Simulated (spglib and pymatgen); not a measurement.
## Li3Hg in P6₃/mmc

```cif
data_Hg2Li6
_chemical_formula_sum 'Li6 Hg2'
_space_group_name_H-M_alt 'P63/mmc'
_space_group_IT_number 194
_space_group_name_Hall '-P 6c 2c'
_cell_length_a 5.85997
_cell_length_b 5.85997
_cell_length_c 4.69603
_cell_angle_alpha 90.000
_cell_angle_beta 90.000
_cell_angle_gamma 120.000
loop_
_atom_site_label
_atom_site_type_symbol
_atom_site_symmetry_multiplicity
_atom_site_Wyckoff_symbol
_atom_site_fract_x
_atom_site_fract_y
_atom_site_fract_z
_atom_site_occupancy
Li1 Li 6 h 0.17374 0.34747 0.25000 1
Hg1 Hg 2 d 0.66667 0.33333 0.25000 1
```

Problem. How many optical modes are there at Γ, of which symmetry, and which show in IR and Raman spectra?

Solution. Point group 6/mmm, 8 atoms in the primitive cell, 24 modes. Γ = A1g + A2g + 2B1g + E1g + 3E2g + 2A2u + B1u + B2u + 3E1u + E2u. Acoustic: A2u + E1u. IR active: A2u + 2E1u. Raman active: A1g + E1g + 3E2g. Silent: A2g + 2B1g + B1u + B2u + E2u. (Labels as in phonopy's character tables, standard setting.)

Coordinates from mp-1185205 of the Materials Project (computed, not measured). Analysis: spglib and pymatgen, 0.01 Å.
